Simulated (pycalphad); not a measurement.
CALPHAD calculation (pycalphad, COST 507 light-alloy database (1999)), 1 atm. The data set is of 1999 and partly superseded. Phase fractions are per mole of atoms.

### Question
Give the equilibrium state of Al-2.33Zr (at.%) at 890 K.

### Answer
```
T = 890.00 K, P = 101325 Pa, N = 1 mol of atoms
G = -38704 J/mol, H = 12933 J/mol, S = 58.02 J/(mol K)  (SER reference)
chemical potentials (J/mol): Al -35280, Zr -182215
phase             fraction      x(Al)      x(Zr)
FCC_A1              0.9089     0.9994   0.000568
AL3ZR               0.0911     0.7500     0.2500
```

### Question
Give the equilibrium state of Al-2.33Zr (at.%) at 1290 K.

### Answer
```
T = 1290.00 K, P = 101325 Pa, N = 1 mol of atoms
G = -68213 J/mol, H = 36071 J/mol, S = 80.84 J/(mol K)  (SER reference)
chemical potentials (J/mol): Al -65329, Zr -189089
phase             fraction      x(Al)      x(Zr)
LIQUID              0.9347     0.9925     0.0075
AL3ZR               0.0653     0.7500     0.2500
```

Database names, with the compositions (at.%) that they take in these runs: AL3ZR: Al 75 Zr 25. FCC_A1 is fcc.
